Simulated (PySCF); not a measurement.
Gas-phase reaction: 2 BH2 + 2 H + BCl3 = 3 BH2Cl

Energies from PySCF, thermal terms from the rigid-rotor harmonic-oscillator model, ideal gas at 1 bar. † marks an energy on the PBE0/def2-TZVP geometry and frequencies; other levels use their own. MP2 freezes the core. 6-31G* has spherical d functions here. Open shells (unrestricted): BH2 (multiplicity 2), H (multiplicity 2); the rest are closed-shell singlets. B3LYP is the form with VWN-RPA correlation. BH2Cl: computed as isolated molecules; such fragments, hydroxides, amides, oligomers or adducts are transient or little studied in the gas. MP2 isn't extrapolated to the basis-set limit.

```csv
level,"ΔH°(298 K), kJ"
B3LYP/6-31G*,?
B3LYP/def2-TZVP†,?
HF/6-31G*,?
HF/def2-TZVP†,-725
MP2/def2-TZVPP†,-879
PBE0/def2-QZVP†,-886
r2SCAN/def2-TZVP†,?
ωB97M-V/def2-TZVP†,-921
ωB97X-V/def2-TZVP†,-915
```

Task: What belongs in the gaps?

Result: 
- B3LYP/6-31G*, ΔH°(298 K), kJ: -931
- B3LYP/def2-TZVP†, ΔH°(298 K), kJ: -915
- HF/6-31G*, ΔH°(298 K), kJ: -737
- r2SCAN/def2-TZVP†, ΔH°(298 K), kJ: -875
